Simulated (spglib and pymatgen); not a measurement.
Space group P6/mmm (No. 191); a = 5.2742 Å, b = 5.2742 Å, c = 4.3409 Å, α = 90.00°, β = 90.00°, γ = 120.00°

| atom | site | symmetry | x | y | z |
|---|---|---|---|---|---|
| Ce | 1a | 6/mmm | 0.0000 | 0.0000 | 0.0000 |
| Ir | 2c | -6m2 | 0.3333 | 0.6667 | 0.0000 |
| Ir | 3g | mmm | 0.5000 | 0.5000 | 0.5000 |

Q: Which lines does a powder of this crystal give with neutron radiation (λ = 1.5401 Å)?

A: Simulated powder pattern, neutron, λ = 1.5401 Å (kinematic, ideal powder, no thermal factors, coherent scattering alone; the 30 strongest lines at most, above 1 %, up to 2θ = 90°):

| 2θ (°) | d (Å) | I/Imax (%) | hkl |
|---|---|---|---|
| 19.41 | 4.568 | 39 | (1 0 -1 0) |
| 20.44 | 4.341 | 1.5 | (0001) |
| 28.33 | 3.147 | 3.3 | (1 0 -1 1) |
| 33.96 | 2.637 | 12 | (1 1 -2 0) |
| 39.41 | 2.284 | 26 | (2 0 -2 0) |
| 39.96 | 2.254 | 100 | (1 1 -2 1) |
| 41.56 | 2.170 | 39 | (0002) |
| 44.79 | 2.021 | 86 | (2 0 -2 1) |
| 46.26 | 1.960 | 15 | (1 0 -1 2) |
| 52.98 | 1.726 | 12 | (2 1 -3 0) |
| 54.71 | 1.676 | 10 | (1 1 -2 2) |
| 57.37 | 1.604 | 1.9 | (2 1 -3 1) |
| 58.61 | 1.573 | 27 | (2 0 -2 2) |
| 60.77 | 1.523 | 4.4 | (3 0 -3 0) |
| 64.82 | 1.437 | 45 | (3 0 -3 1) |
| 69.49 | 1.351 | 16 | (2 1 -3 2) |
| 71.47 | 1.319 | 49 | (2 2 -4 0) |
| 74.75 | 1.269 | 37 | (1 1 -2 3) |
| 74.87 | 1.267 | 7.5 | (3 1 -4 0) |
| 76.31 | 1.246 | 6.5 | (3 0 -3 2) |
| 78.10 | 1.222 | 37 | (2 0 -2 3) |
| 78.58 | 1.216 | 1.2 | (3 1 -4 1) |
| 84.81 | 1.142 | 8.3 | (4 0 -4 0) |
| 86.21 | 1.127 | 80 | (2 2 -4 2) |
| 87.96 | 1.109 | 1.1 | (2 1 -3 3) |
| 88.42 | 1.104 | 33 | (4 0 -4 1) |
| 89.47 | 1.094 | 12 | (3 1 -4 2) |

Coordinates from mp-30507 of the Materials Project (computed, not measured). Worked out with spglib and pymatgen to 0.01 Å.
